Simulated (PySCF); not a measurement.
Gas-phase reaction: SiCl + 3 SiHCl3 = 3 SiHCl2 + SiCl4

Method: PySCF energies (xtb for GFN2) plus ideal-gas RRHO corrections (1 bar). † marks an energy on the PBE0/def2-TZVP geometry and frequencies; other levels use their own. CCSD(T) freezes the core. Open shells (unrestricted): SiCl (multiplicity 2, electronic degeneracy 4), SiHCl2 (multiplicity 2); the rest are closed-shell singlets. GFN2 has no spin-polarisation term. Spin-orbit splitting is ignored; it lowers the true energy and changes the entropy of SiCl. SiHCl2: computed as isolated molecules; such fragments, hydroxides, amides, oligomers or adducts are transient or little studied in the gas. CCSD(T) isn't extrapolated to the basis-set limit; its ΔH°(298 K) is 222.9 kJ in def2-SVP and 221.8 kJ in def2-TZVPP. The harmonic model lacks anharmonicity and excited electronic states, which grow with temperature; levels with a mode under 35 cm⁻¹ are left out.

ΔH° and ΔS° at 298 K: CCSD(T)/def2-TZVPP† 222 kJ, 40 J/K; GFN2-xTB 248 kJ, 39 J/K; HF/def2-TZVP† 157 kJ, 40 J/K; PBE0/def2-SVP† 186 kJ, 40 J/K.

Q: With the heat capacities included, give log10 K (1 bar) at 500, 800, 1000, 1600, 2000 K from CCSD(T)/def2-TZVPP†, GFN2-xTB, HF/def2-TZVP†, PBE0/def2-SVP†.

A: 
```json
[
 {"T (K)": "500", "CCSD(T)/def2-TZVPP†": "-21.1", "GFN2-xTB": "-23.9", "HF/def2-TZVP†": "-14.3", "PBE0/def2-SVP†": "-17.3"},
 {"T (K)": "800", "CCSD(T)/def2-TZVPP†": "-12.4", "GFN2-xTB": "-14.2", "HF/def2-TZVP†": "-8.1", "PBE0/def2-SVP†": "-10.0"},
 {"T (K)": "1000", "CCSD(T)/def2-TZVPP†": "-9.5", "GFN2-xTB": "-10.9", "HF/def2-TZVP†": "-6.1", "PBE0/def2-SVP†": "-7.6"},
 {"T (K)": "1600", "CCSD(T)/def2-TZVPP†": "-5.2", "GFN2-xTB": "-6.1", "HF/def2-TZVP†": "-3.0", "PBE0/def2-SVP†": "-4.0"},
 {"T (K)": "2000", "CCSD(T)/def2-TZVPP†": "-3.7", "GFN2-xTB": "-4.5", "HF/def2-TZVP†": "-2.0", "PBE0/def2-SVP†": "-2.8"}
]
```
